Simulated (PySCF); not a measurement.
Gas-phase reaction: GeI4 + GeF4 ⇌ 2 F2 + 2 GeI2

Computed with PySCF and rigid-rotor harmonic-oscillator thermochemistry at 1 bar. † marks an energy on the PBE0/def2-TZVP geometry and frequencies; other levels use their own. MP2 and CCSD(T) freeze the core. All species are closed-shell singlets. B3LYP is the form with VWN-RPA correlation. I: scalar-relativistic def2 core potential, no spin-orbit coupling. Ge: all electrons, no relativistic terms. MP2 isn't extrapolated to the basis-set limit; its ΔH°(298 K) is 1463.6 kJ in def2-SVP and 1513.6 kJ in def2-TZVPP. CCSD(T) isn't extrapolated to the basis-set limit. The harmonic model lacks anharmonicity and excited electronic states, which grow with temperature; levels with a mode under 35 cm⁻¹ are left out. Soft modes under 120 cm⁻¹ make the harmonic entropy rough for GeI4, GeI2.

```csv
level,"ΔE electronic, kJ","ΔH°(298 K), kJ","ΔS°(298 K), J/K","ΔG°(1200 K), kJ"
B3LYP/def2-TZVP†,1299,1289,339,897
CCSD(T)/def2-SVP†,1365,1355,339,962
MP2/def2-SVP†,1474,1464,339,1072
PBE/def2-TZVP†,1263,1252,339,860
PBE0/def2-QZVP†,1368,1358,339,966
PBE0/def2-SVP†,1331,1320,339,928
PBE0/def2-TZVP,1358,1348,339,955
r2SCAN/def2-TZVP†,1383,1373,339,981
LDA/def2-TZVP†,1372,1362,339,970
ωB97M-V/def2-TZVP†,1386,1376,339,984
ωB97X-V/def2-TZVP†,1418,1408,339,1016
```
ΔH° is lowest at PBE/def2-TZVP† and highest at MP2/def2-SVP†. No reference value is set beside these.
